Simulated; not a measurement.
DFT, PBE, plane waves, the program's default PAW files: hcp Ti, atoms displaced (Ti36), 36 atoms. Basis and mesh were picked for this test and aren't claimed converged.

| Property | Result |
|---|---|
| cell | 8.85, 8.85, 9.37 Å; 90, 90, 120° |
| distance to the nearest atom | 2.77 to 2.90 Å |
| task | single point |
| k mesh | 4×4×3 |
| hamiltonian.xc | pbe |
| kind of files | paw |
| scf.occupations.method | fermi_dirac |
| scf.occupations.width | 0.1 eV |
| output.forces | true |
| memory maximum (--max-ram) | 200GiB |
| accuracy | medium (default) |
| basis.precision | auto (default) |
| basis.xc_grid | 2 (default) |
| scf.eigensolver.kind | auto (default) |
| scf.convergence.dr2_threshold | 6.35856e-07 (default) |
| scf.lower_state_search | light (default) |
| k-points after symmetry | 26 |
| bands at the start | 260 |
| electrons | 432 |
| plane waves at Γ | 12505 |
| cutoff (eV) | 420 |
| FFT grid | 60×60×64 |
| symmetry operations | 1 |

It runs on a single node (Arm Neoverse V2, 96 cores on 1 socket, no SMT, 1 L3 cache group; 94 cores' worth of CPU time may be used).

Wall times, medians of two to five repeats, each run alone on the node (launch to exit). Processes are pinned to neighbouring cores unless said otherwise. The times hold for this build (release build for Arm (Neoverse V2), one process with threads). Scratch files lie in a memory file system.

All on 88 threads. Base settings, kept where nothing else is said: scf.mixing.algorithm = auto (default), scf.mixing.preconditioner = auto (default) (scf.mixing.beta not set). The settings tried:
- scf.mixing.algorithm = broyden, scf.mixing.beta = 0.1
- scf.mixing.algorithm = broyden
- scf.mixing.algorithm = broyden, scf.mixing.preconditioner = none
- scf.mixing.algorithm = broyden, scf.mixing.preconditioner = kerker
- scf.mixing.algorithm = anderson
- scf.mixing.algorithm = broyden, scf.mixing.beta = 0.3
- scf.mixing.preconditioner = kerker
- scf.mixing.preconditioner = none
- scf.mixing.algorithm = broyden, scf.mixing.beta = 0.7
- scf.mixing.algorithm = msr1
- scf.mixing.preconditioner = local_kerker
- the base settings
- scf.mixing.preconditioner = ldos
- scf.mixing.preconditioner = kerker_dos

**Question.** Which setting needs the fewest SCF iterations (all cycles of the run, searches included), and is it also the fastest?

**Answer.** Fewest SCF iterations (all cycles of the run, searches included): the base settings (6); scf.mixing.preconditioner = ldos (6). Shortest time: the base settings, 9.4 s. All converged.

```csv
setting,"SCF iterations (all cycles of the run, searches included)",applications of H to a band,wall time
the base settings,6,87875,9.4 s
scf.mixing.preconditioner = ldos,6,101630,10 s
scf.mixing.algorithm = broyden,9,111809,11 s
scf.mixing.algorithm = anderson,9,111826,11 s
"scf.mixing.algorithm = broyden, scf.mixing.preconditioner = kerker",9,111809,11 s
"scf.mixing.algorithm = broyden, scf.mixing.beta = 0.3",10,128810,13 s
"scf.mixing.algorithm = broyden, scf.mixing.beta = 0.7",10,132930,13 s
scf.mixing.preconditioner = kerker,10,138783,14 s
scf.mixing.algorithm = msr1,10,138783,14 s
scf.mixing.preconditioner = kerker_dos,11,140940,14 s
scf.mixing.preconditioner = local_kerker,13,152315,15 s
"scf.mixing.algorithm = broyden, scf.mixing.beta = 0.1",12,157102,15 s
"scf.mixing.algorithm = broyden, scf.mixing.preconditioner = none",22,232790,22 s
scf.mixing.preconditioner = none,20,230517,22 s
```

9 planned settings were not run, for want of time.

Keys are those of the program.
